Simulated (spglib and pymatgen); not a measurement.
## CaGaAu in Pnma

Space group Pnma (No. 62); a = 7.306 Å, b = 4.557 Å, c = 7.660 Å, α = β = γ = 90.00°

```csv
atom,site,symmetry,x,y,z
Ca,4c,.m.,0.0061,0.2500,0.3006
Ga,4c,.m.,0.1807,0.2500,0.9189
Au,4c,.m.,0.2037,0.7500,0.0922
```

Question: Do the factor-group analysis of the Γ-point phonons.

Answer: Point group mmm, 12 atoms in the primitive cell, 36 modes. Γ = 6Ag + 3B1g + 6B2g + 3B3g + 3Au + 6B1u + 3B2u + 6B3u. Acoustic: B1u + B2u + B3u. IR active: 5B1u + 2B2u + 5B3u. Raman active: 6Ag + 3B1g + 6B2g + 3B3g. Silent: 3Au. (Labels as in phonopy's character tables, standard setting.)

Structure: Materials Project mp-11811, relaxed with DFT. Analysis: spglib and pymatgen, 0.01 Å.
